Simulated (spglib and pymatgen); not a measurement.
Space group Fm-3c (No. 226); a = b = c = 10.0971 Å, α = β = γ = 90.00°

| atom | site | symmetry | x | y | z |
|---|---|---|---|---|---|
| Mg | 8a | 432 | 0.2500 | 0.2500 | 0.2500 |
| Be | 8b | m-3. | 0.0000 | 0.0000 | 0.0000 |
| Be | 96i | m.. | 0.0000 | 0.1778 | 0.1125 |

Task: Decompose the zone-centre vibrations into irreducible representations and say which are IR or Raman active.

Result: Point group m-3m, 28 atoms in the primitive cell, 84 modes. Γ = 2A1g + 2A2g + 4Eg + 5T1g + 4T2g + A1u + A2u + 2Eu + 7T1u + 6T2u. Acoustic: T1u. IR active: 6T1u. Raman active: 2A1g + 4Eg + 4T2g. Silent: 2A2g + 5T1g + A1u + A2u + 2Eu + 6T2u. (Labels as in phonopy's character tables, standard setting.)

Structure: Materials Project mp-855, relaxed with DFT. By spglib and pymatgen, symprec 0.01 Å.
